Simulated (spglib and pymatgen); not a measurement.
```cif
data_Hf3P3Ru3
_chemical_formula_sum 'Hf3 P3 Ru3'
_space_group_name_H-M_alt 'P-62m'
_space_group_IT_number 189
_space_group_name_Hall 'P -6 -2'
_cell_length_a 6.39821
_cell_length_b 6.39821
_cell_length_c 3.76749
_cell_angle_alpha 90.000
_cell_angle_beta 90.000
_cell_angle_gamma 120.000
loop_
_atom_site_label
_atom_site_type_symbol
_atom_site_symmetry_multiplicity
_atom_site_Wyckoff_symbol
_atom_site_fract_x
_atom_site_fract_y
_atom_site_fract_z
_atom_site_occupancy
Hf1 Hf 3 g 0.41649 0.41649 0.50000 1
P1 P 2 c 0.33333 0.66667 0.00000 1
P2 P 1 b 0.00000 0.00000 0.50000 1
Ru1 Ru 3 f 0.00000 0.24640 0.00000 1
```

Problem. What layers does a cut along (001) meet, and what is the surface unit cell?

Solution. Surface mesh 6.398 Å × 6.398 Å, angle 120.0°, area 35.45 Å². The stacking repeats (up to a lateral shift) every 3.767 Å. Layers (atoms within 0.1 Å grouped), per mesh:

```csv
layer,height (Å),atoms,gap to next (Å)
1,0.00,Hf3 P,1.88
2,1.88,P2 Ru3,1.88
```

Structure: Materials Project mp-15963, relaxed with DFT. Analysis: spglib and pymatgen, 0.01 Å.
